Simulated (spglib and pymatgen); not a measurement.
```cif
data_Ca2Zn2
_chemical_formula_sum 'Ca2 Zn2'
_space_group_name_H-M_alt 'Pmma'
_space_group_IT_number 51
_space_group_name_Hall '-P 2a 2a'
_cell_length_a 5.22626
_cell_length_b 3.67282
_cell_length_c 5.23922
_cell_angle_alpha 90.000
_cell_angle_beta 90.000
_cell_angle_gamma 90.000
loop_
_atom_site_label
_atom_site_type_symbol
_atom_site_symmetry_multiplicity
_atom_site_Wyckoff_symbol
_atom_site_fract_x
_atom_site_fract_y
_atom_site_fract_z
_atom_site_occupancy
Ca1 Ca 2 e 0.25000 0.00000 0.24502 1
Zn1 Zn 2 f 0.25000 0.50000 0.73854 1
```

What layers does a cut along (110) meet, and what is the surface unit cell?

Surface mesh 5.239 Å × 6.388 Å, angle 90.0°, area 33.47 Å². The stacking repeats (up to a lateral shift) every 3.005 Å. Layers (atoms within 0.1 Å grouped), per mesh:

| layer | height (Å) | atoms | gap to next (Å) |
|---|---|---|---|
| 1 | 0.00 | Ca Zn | 1.50 |
| 2 | 1.50 | Ca Zn | 1.50 |

Coordinates from mp-1038828 of the Materials Project (computed, not measured). Analysis: spglib and pymatgen, 0.01 Å.
